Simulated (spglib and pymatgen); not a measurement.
Simulated powder pattern, Cu Kα1, λ = 1.54056 Å (kinematic, ideal powder, no thermal factors, no anomalous dispersion; the 14 strongest lines at most, above 1 %, up to 2θ = 90°):

```
2θ (°)  I/Imax (%)
------  ----------
21.07           13
26.95          100
39.98          9.5
40.74           26
46.30           17
50.76           25
51.36          6.1
55.55          8.3
57.86          8.8
60.64          3.4
69.08          5.7
81.00          7.4
82.43          4.2
84.88          7.6
```

Question: To which candidate does the pattern belong?
(A) BaF2, Fm-3m (No. 225), a = b = c = 6.2257 Å, α = β = γ = 90.00°
(B) BeF2, P3₁21 (No. 152), a = b = 4.6673 Å, c = 5.1828 Å, α = β = 90.00°, γ = 120.00°
(C) CdF2, Fm-3m (No. 225), a = b = c = 5.4010 Å, α = β = γ = 90.00°
(D) BeF2, P6₂22 (No. 180), a = b = 4.8650 Å, c = 5.3323 Å, α = β = 90.00°, γ = 120.00°

Answer: D, BeF2, P6₂22 (No. 180), a = b = 4.8650 Å, c = 5.3323 Å, α = β = 90.00°, γ = 120.00°

Other candidates: BeF2, DFT-relaxed, Materials Project mp-15951; BaF2, DFT-relaxed, Materials Project mp-1029; CdF2, DFT-relaxed, Materials Project mp-241.

The structure is the DFT-relaxed one (GGA, GGA+U or r2SCAN) of Materials Project entry mp-558118. (spglib and pymatgen; tolerance 0.01 Å.)
